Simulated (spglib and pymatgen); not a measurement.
Total pair distribution g(r) of the ideal crystal, all pairs weighted alike, broadened by a Gaussian of σ = 0.08 Å:

(r (Å), g(r)): (2.2, 0.00); (2.3, 0.09); (2.4, 1.14); (2.5, 3.58); (2.6, 4.22); (2.7, 3.49); (2.8, 2.14); (2.9, 0.85); (3.0, 0.39); (3.1, 0.81); (3.2, 1.62); (3.3, 1.18); (3.4, 0.39); (3.5, 0.04); (3.6, 0.00); (3.7, 0.01); (3.8, 0.06); (3.9, 0.12); (4.0, 0.11); (4.1, 0.38); (4.2, 1.16); (4.3, 2.99); (4.4, 3.19); (4.5, 1.22); (4.6, 0.37); (4.7, 0.36); (4.8, 0.99); (4.9, 1.31); (5.0, 1.65); (5.1, 1.39); (5.2, 1.39); (5.3, 0.71); (5.4, 0.36); (5.5, 0.63); (5.6, 1.04); (5.7, 1.57); (5.8, 1.11); (5.9, 0.52); (6.0, 0.48)

**Question.** Pick the candidate that matches the pair distribution.
(A) YbAlGa, P6₃/mmc (No. 194), a = b = 4.5559 Å, c = 7.1523 Å, α = β = 90.00°, γ = 120.00°
(B) Yb2FeS4, Fd-3m, origin choice 1 (No. 227), a = b = c = 10.9057 Å, α = β = γ = 90.00°
(C) Yb(Al2Fe)4, I4/mmm (No. 139), a = b = 8.6719 Å, c = 5.0307 Å, α = β = γ = 90.00°
(D) Yb4(FeB2)3, R-3m, hexagonal axes (No. 166), a = b = 5.5319 Å, c = 22.0891 Å, α = β = 90.00°, γ = 120.00°

**Answer.** C, Yb(Al2Fe)4, I4/mmm (No. 139), a = b = 8.6719 Å, c = 5.0307 Å, α = β = γ = 90.00°

Other candidates: YbAlGa, DFT-relaxed, Materials Project mp-1077295; Yb4(FeB2)3, DFT-relaxed, Materials Project mp-1104794; Yb2FeS4, DFT-relaxed, Materials Project mp-5643.

Coordinates from mp-1104202 of the Materials Project (computed, not measured). Analysis: spglib and pymatgen, 0.01 Å.
